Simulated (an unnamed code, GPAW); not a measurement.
# Dielectric function and optical constants of TiPbS3 (model structure), part 2 of 3

Aim: the dielectric function of TiPbS3 (model structure), and the optical constants that follow from it. The cell was made here by substitution or stacking, whether or not such a phase is known. It was built so: All Hf replaced by Ti and O replaced by S in the Pm-3m structure of HfPbO3. The cell is first relaxed with the unnamed code.

GPAW 26.7.0; DFT, RPBE, plane-wave PAW (GPAW data sets), scalar-relativistic, RPA, optical limit.

So far: Starting point; Relaxation.

**3. Ground state**

The self-consistent density comes first; it also tells whether there is a gap, which decides the occupations and the need for a Drude term.

This step: DFT, RPBE, plane-wave PAW (GPAW data sets), scalar-relativistic, ground state (GPAW 26.7.0).

gs.py reads:

```python
from ase import Atoms
from ase.dft.bandgap import bandgap
from gpaw import GPAW, PW, FermiDirac

atoms = Atoms(['Pb', 'Ti', 'S', 'S', 'S'],
              cell=[[4.82247556, 0.00000000, 0.00000000],
                    [0.00000000, 4.82247556, 0.00000000],
                    [0.00000000, 0.00000000, 4.82247556]],
              scaled_positions=[[0.00000000, 0.00000000, 1.00000000],
                                [0.50000000, 0.50000000, 0.50000000],
                                [0.50000000, 0.50000000, 0.00000000],
                                [0.50000000, 0.00000000, 0.50000000],
                                [0.00000000, 0.50000000, 0.50000000]],
              pbc=[True, True, True])
atoms.calc = GPAW(mode=PW(500), xc='RPBE', kpts={'size': (5, 5, 5), 'gamma': True},
                  occupations=FermiDirac(0.05), maxiter=150, txt='gs.txt')
print('energy (eV)', atoms.get_potential_energy())
print('Fermi level (eV)', atoms.calc.get_fermi_level())
print('valence electrons', atoms.calc.get_number_of_electrons())
print('gap (eV)', bandgap(atoms.calc, output=None)[0])
print('direct gap (eV)', bandgap(atoms.calc, direct=True, output=None)[0])
atoms.calc.write('gs.gpw')
```

Run with:

```console
$ OMP_NUM_THREADS=1 python gs.py
```

Numbers of over 12 decimals in the logs are rounded to 6 here.

Log:

```text
__  _  _
 | _ |_)|_||  |
 |__||  | ||/\| - 26.7.0

Versions:
  Python: 3.12.14
  ASE:    3.29.0
  Numpy:  2.5.5
  Scipy:  1.18.1
  Libxc:  7.0.0

Input parameters:
  mode=PW(ecut=500.0),
  kpts=MonkhorstPack(size=(5, 5, 5), gamma=True),
  maxiter=150,
  occupations=Occupations(name='fermi-dirac', width=0.05, fixmagmom=False),
  xc=XC(name='RPBE')

Diagonalizing LCAO Hamiltonian
Converting LCAO to pw mode
    .-----------.
   /|           |
  / |           |
 *  |           |
 | S|    Ti     |
 |  |           |
 |  .--S--------.
 | /     S     /
 |/           /
 Pb----------*

Atoms  # Å, Bohr magnetons
|   | symbol |        x |        y |        z |    initial magnetic moments |
| 0 |     Pb | 0.000000 | 0.000000 | 4.822476 | ( 0.0000,  0.0000,  0.0000) |
| 1 |     Ti | 2.411238 | 2.411238 | 2.411238 | ( 0.0000,  0.0000,  0.0000) |
| 2 |      S | 2.411238 | 2.411238 | 0.000000 | ( 0.0000,  0.0000,  0.0000) |
| 3 |      S | 2.411238 | 0.000000 | 2.411238 | ( 0.0000,  0.0000,  0.0000) |
| 4 |      S | 0.000000 | 2.411238 | 2.411238 | ( 0.0000,  0.0000,  0.0000) |

Unit cell  # Å
| periodic |        x |        y |        z |  lengths |    angles |
|      yes | 4.822476 | 0.000000 | 0.000000 | 4.822476 | 90.000000 |
|      yes | 0.000000 | 4.822476 | 0.000000 | 4.822476 | 90.000000 |
|      yes | 0.000000 | 0.000000 | 4.822476 | 4.822476 | 90.000000 |

Number of symmetries: 48
Symmetry operations  # r_c * U_cc + t_c -> r_c
|    | kind |            matrix            |
|  0 |  E   |  1, 0, 0,  0, 1, 0,  0, 0, 1 |
|  1 |  σ   |  1, 0, 0,  0, 1, 0,  0, 0,-1 |
|  2 |  σ   |  1, 0, 0,  0, 0, 1,  0, 1, 0 |
|  3 |  C4  |  1, 0, 0,  0, 0, 1,  0,-1, 0 |
|  4 |  C4  |  1, 0, 0,  0, 0,-1,  0, 1, 0 |
|  5 |  σ   |  1, 0, 0,  0, 0,-1,  0,-1, 0 |
|  6 |  σ   |  1, 0, 0,  0,-1, 0,  0, 0, 1 |
|  7 |  C2  |  1, 0, 0,  0,-1, 0,  0, 0,-1 |
|  8 |  σ   |  0, 1, 0,  1, 0, 0,  0, 0, 1 |
|  9 |  C2  |  0, 1, 0,  1, 0, 0,  0, 0,-1 |
| 10 |  C3  |  0, 1, 0,  0, 0, 1,  1, 0, 0 |
| 11 |  S6  |  0, 1, 0,  0, 0, 1, -1, 0, 0 |
| 12 |  S6  |  0, 1, 0,  0, 0,-1,  1, 0, 0 |
| 13 |  C3  |  0, 1, 0,  0, 0,-1, -1, 0, 0 |
| 14 |  C4  |  0, 1, 0, -1, 0, 0,  0, 0, 1 |
| 15 |  S4  |  0, 1, 0, -1, 0, 0,  0, 0,-1 |
| 16 |  C3  |  0, 0, 1,  1, 0, 0,  0, 1, 0 |
| 17 |  S6  |  0, 0, 1,  1, 0, 0,  0,-1, 0 |
| 18 |  σ   |  0, 0, 1,  0, 1, 0,  1, 0, 0 |
| 19 |  C4  |  0, 0, 1,  0, 1, 0, -1, 0, 0 |
| 20 |  C2  |  0, 0, 1,  0,-1, 0,  1, 0, 0 |
| 21 |  S4  |  0, 0, 1,  0,-1, 0, -1, 0, 0 |
| 22 |  S6  |  0, 0, 1, -1, 0, 0,  0, 1, 0 |
| 23 |  C3  |  0, 0, 1, -1, 0, 0,  0,-1, 0 |
| 24 |  S6  |  0, 0,-1,  1, 0, 0,  0, 1, 0 |
| 25 |  C3  |  0, 0,-1,  1, 0, 0,  0,-1, 0 |
| 26 |  C4  |  0, 0,-1,  0, 1, 0,  1, 0, 0 |
| 27 |  σ   |  0, 0,-1,  0, 1, 0, -1, 0, 0 |
| 28 |  S4  |  0, 0,-1,  0,-1, 0,  1, 0, 0 |
| 29 |  C2  |  0, 0,-1,  0,-1, 0, -1, 0, 0 |
| 30 |  C3  |  0, 0,-1, -1, 0, 0,  0, 1, 0 |
| 31 |  S6  |  0, 0,-1, -1, 0, 0,  0,-1, 0 |
| 32 |  C4  |  0,-1, 0,  1, 0, 0,  0, 0, 1 |
| 33 |  S4  |  0,-1, 0,  1, 0, 0,  0, 0,-1 |
| 34 |  S6  |  0,-1, 0,  0, 0, 1,  1, 0, 0 |
| 35 |  C3  |  0,-1, 0,  0, 0, 1, -1, 0, 0 |
| 36 |  C3  |  0,-1, 0,  0, 0,-1,  1, 0, 0 |
| 37 |  S6  |  0,-1, 0,  0, 0,-1, -1, 0, 0 |
| 38 |  σ   |  0,-1, 0, -1, 0, 0,  0, 0, 1 |
| 39 |  C2  |  0,-1, 0, -1, 0, 0,  0, 0,-1 |
| 40 |  σ   | -1, 0, 0,  0, 1, 0,  0, 0, 1 |
| 41 |  C2  | -1, 0, 0,  0, 1, 0,  0, 0,-1 |
| 42 |  C2  | -1, 0, 0,  0, 0, 1,  0, 1, 0 |
| 43 |  S4  | -1, 0, 0,  0, 0, 1,  0,-1, 0 |
| 44 |  S4  | -1, 0, 0,  0, 0,-1,  0, 1, 0 |
| 45 |  C2  | -1, 0, 0,  0, 0,-1,  0,-1, 0 |
| 46 |  C2  | -1, 0, 0,  0,-1, 0,  0, 0, 1 |
| 47 |  i   | -1, 0, 0,  0,-1, 0,  0, 0,-1 |

BZ-sampling:
  Number of BZ points: 125
  Number of IBZ points: 10

  Monkhorst-Pack size: [5, 5, 5]
  Monkhorst-Pack shift: [0, 0, 0]

K-points  # in reciprocal-cell coordinates
|   |                                coordinates |     weight |
| 0 | (  0.00000000,   0.00000000,   0.00000000) | 0.00800000 |
| 1 | (  0.20000000,   0.00000000,   0.00000000) | 0.04800000 |
| 2 | (  0.20000000,   0.20000000,   0.00000000) | 0.09600000 |
| 3 | (  0.20000000,   0.20000000,   0.20000000) | 0.06400000 |
| 4 | (  0.40000000,   0.00000000,   0.00000000) | 0.04800000 |
| 5 | (  0.40000000,   0.20000000,   0.00000000) | 0.19200000 |
| 6 | (  0.40000000,   0.20000000,   0.20000000) | 0.19200000 |
| 7 | (  0.40000000,   0.40000000,   0.00000000) | 0.09600000 |
| 8 | (  0.40000000,   0.40000000,   0.20000000) | 0.19200000 |
| 9 | (  0.40000000,   0.40000000,   0.40000000) | 0.06400000 |

Plane wave coefficients: 2897
Cutoff: 500.0 eV

Spin-components: 1 (collinear spins)
Bands:           31
Projectors:      27
Spin-degeneracy: 2
Datatype:        complex128

Parallelization:
  kpt:    1
  domain: 1
  band:   1

Density:
  Valence electrons: 44.0
  Components: 1
  Grid points: [25 25 25]
  Charge: 0.0  # |e|

Potential:
  Grid points: [25 25 25]

species:
  Pb:
    name:    Lead
    id:
    Z:       82.0
    valence: 14
    core:    68
    charge:  0.0  # [|e|]
    compensation charges:
      type: gauss
      rc: 0.38  # [Å]
      lmax: 2
    cutoffs:
      filter: 2.36  # [Å]
      core: 2.43  # [Å]
    projectors
    | kind |    occ | energy [eV] | rcut [Å] |
    |   6s |  2.000 |     -11.900 |    1.259 |
    |   6p |  2.000 |      -3.434 |    1.275 |
    |   5d | 10.000 |     -21.207 |    1.217 |
    |    s |        |      15.312 |    1.259 |
    |    p |        |      23.777 |    1.275 |
    |    d |        |       6.004 |    1.217 |

    Using partial waves for Pb as LCAO basis

  Ti:
    name:    Titanium
    id:
    Z:       22.0
    valence: 12
    core:    10
    charge:  0.0  # [|e|]
    compensation charges:
      type: gauss
      rc: 0.38  # [Å]
      lmax: 2
    cutoffs:
      filter: 2.23  # [Å]
      core: 1.02  # [Å]
    projectors
    | kind |    occ | energy [eV] | rcut [Å] |
    |   3s |  2.000 |     -62.726 |    1.270 |
    |   4s |  2.000 |      -4.420 |    1.270 |
    |   3p |  6.000 |     -38.898 |    1.058 |
    |   4p |  0.000 |      -1.472 |    1.058 |
    |   3d |  2.000 |      -4.207 |    1.058 |
    |    d |        |      23.004 |    1.058 |

    Using partial waves for Ti as LCAO basis

  S:
    name:    Sulfur
    id:
    Z:       16.0
    valence: 6
    core:    10
    charge:  0.0  # [|e|]
    compensation charges:
      type: gauss
      rc: 0.24  # [Å]
      lmax: 2
    cutoffs:
      filter: 1.77  # [Å]
      core: 1.66  # [Å]
    projectors
    | kind |    occ | energy [eV] | rcut [Å] |
    |   3s |  2.000 |     -17.247 |    0.974 |
    |   3p |  4.000 |      -6.991 |    0.979 |
    |    s |        |       9.964 |    0.974 |
    |    p |        |      20.220 |    0.979 |
    |    d |        |       0.000 |    0.900 |

    Using partial waves for S as LCAO basis

Reference energy: -623103.003721  # eV

eigensolver:
  PPCG
  Converge bands: occupied
  niter=2

density mixing:
  MSR1-Mixer
  Pratt-step length: 0.05
  Maximum mixing coefficient: 0.75
  Old densities: 10
  SVD Regularization: 0.005
  Good broyden scale: 1.0
  Trust region scale: 1.0
  Backstep threshold: 4.0
  History deletion threshold: 6.0
  Fourier metric: weight=20.0, sigma=0.015

occupation numbers:
  Fermi-Dirac:
    width: 0.0500  # eV

poisson solver:
  ecut: 4000.0  # eV

xc functional:
  name: RPBE with 2 nearest neighbor stencil

convergence criteria:
- Maximum [total energy] change in last 3 cyles: 0.0005 eV / valence electron
- Maximum integral of absolute [dens]ity change: 0.0001 electrons / valence electron
- Maximum integral of absolute [eigenst]ate change: 4e-08 eV^2 / valence electron
maximum number of iterations: 150

SCF iterations
|iter     |      energy | eigst |  dens |
|iter:   1||  -26.926127 | -0.13 |       |
|iter:   2||  -26.347559 | -1.64 | -1.02 |
|iter:   3||  -24.853007 | -1.16 | -1.09 |
|iter:   4||  -25.012155 | -1.80 | -1.57 |
|iter:   5||  -24.781881 | -2.51 | -1.50 |
|iter:   6||  -24.785870 | -2.48 | -1.81 |
|iter:   7||  -24.754910 | -3.09 | -1.93 |
|iter:   8||  -24.755058 | -4.75 | -2.91 |
|iter:   9||  -24.755218c| -5.78 | -3.48 |
|iter:  10||  -24.755119c| -6.63 | -3.83 |
|iter:  11||  -24.755167c| -7.54c| -4.06c|

Converged in 11 steps
Energy contributions relative to reference atoms: (reference = -623103.003721)

Energy contributions:
  Kinetic:          32.892473
  Coulomb:         -35.904166
  Zero:              0.148424
  External:          0.000000
  Xc:              -21.879672
  Entropy:          -0.024453
  Spinorbit:         0.000000
  ----------------------------
  Free energy:     -24.767393
  Extrapolated:    -24.755167

dipole moment: (-35.789054, -35.789054, 4.829153)  # |e|*Ang

Fermi level: 5.951
Eigenvalues  # (at kpt = [0.000, 0.000, 0.000])
| band index |      eig [eV] | occ [0-2] |
|          0 |       -52.008 |     2.000 |
|        ... |               |           |
|         17 |         4.732 |     2.000 |
|         18 |         4.732 |     2.000 |
|         19 |         5.169 |     2.000 |
|         20 |         5.169 |     2.000 |
|         21 |         5.169 |     2.000 |
|         22 |         5.939 |     1.119 |
|         23 |         5.939 |     1.119 |
|         24 |         5.939 |     1.119 |
|         25 |         7.154 |     0.000 |
|         26 |         7.154 |     0.000 |
|         27 |         9.849 |     0.000 |
|         28 |         9.849 |     0.000 |
|         29 |         9.849 |     0.000 |
|         30 |        11.805 |     0.000 |

No gap
No difference between direct/indirect transitions

--- standard output ---
energy (eV) -24.755167
Fermi level (eV) 5.951106
valence electrons 44.0
gap (eV) 0.0
direct gap (eV) 0.0
```

Numbers from this step:

| Item | Value |
| --- | --- |
| energy | -24.76 eV |
| Fermi energy | 5.951 eV |
| electrons | 44 |

There are states at the Fermi level within the smearing, so the occupations stay smeared and the carriers get a Drude term.

**4. Bands for the response**

The response needs many more empty bands than the density does.

This step: DFT, RPBE, plane-wave PAW (GPAW data sets), scalar-relativistic, bands at fixed density (GPAW 26.7.0).

nscf.py reads:

```python
from ase.dft.bandgap import bandgap
from gpaw import GPAW, FermiDirac

calc = GPAW('gs.gpw').fixed_density(kpts={'size': (8, 8, 8), 'gamma': True}, nbands=65, convergence={'bands': 59},
                                    occupations=FermiDirac(0.05), txt='nscf.txt')
print('gap (eV)', bandgap(calc, output=None)[0])
print('direct gap (eV)', bandgap(calc, direct=True, output=None)[0])
print('top band over the Fermi level (eV)', min(calc.get_eigenvalues(kpt=k)[58] for k in range(len(calc.get_ibz_k_points()))) - calc.get_fermi_level())
calc.write('full.gpw', mode='all')
```

Run with:

```console
$ OMP_NUM_THREADS=1 python nscf.py
```

Log:

```text
Diagonalizing LCAO Hamiltonian
Converting LCAO to pw mode
convergence criteria:
- Maximum integral of absolute [eigenst]ate change: 4e-08 eV^2 / valence electron
maximum number of iterations: 150

SCF iterations
|iter     |      energy | eigst |  dens |
|iter:   1||             | +3.21 |       |
|iter:   2||             | +2.05 |       |
|iter:   3||             | +1.07 |       |
|iter:   4||             | -0.01 |       |
|iter:   5||             | -0.82 |       |
|iter:   6||             | -1.74 |       |
|iter:   7||             | -2.51 |       |
|iter:   8||             | -3.39 |       |
|iter:   9||             | -4.12 |       |
|iter:  10||             | -4.93 |       |
|iter:  11||             | -5.63 |       |
|iter:  12||             | -6.43 |       |
|iter:  13||             | -7.01 |       |
|iter:  14||             | -7.59c|       |
SCF steps: 14
  __  _  _
 | _ |_)|_||  |
 |__||  | ||/\| - 26.7.0

Versions:
  Python: 3.12.14
  ASE:    3.29.0
  Numpy:  2.5.5
  Scipy:  1.18.1
  Libxc:  7.0.0

Input parameters:
  mode=PW(ecut=500.0),
  convergence={'bands': 59},
  gpts=array([25, 25, 25]),
  kpts=MonkhorstPack(size=(8, 8, 8), gamma=True),
  maxiter=150,
  nbands=65,
  occupations=Occupations(name='fermi-dirac', width=0.05, fixmagmom=False),
  parallel={},
  xc=XC(name='RPBE')

--- standard output ---
gap (eV) 0.0
direct gap (eV) 0.0
top band over the Fermi level (eV) 19.094975
```

(Continued in part 3 of 3.)

[Machine, clock and banner lines and Python warnings are left out of the logs.]

[Logs are printed without paths, hosts, clocks, repeated set-up lines and the standing remarks that a program may print on its own settings, such as how far it seeks lower states.]

[Hosts, paths, dates, database ids (printed as entryN), source tags and the programs' standing remarks are cut or masked in the printed files.]
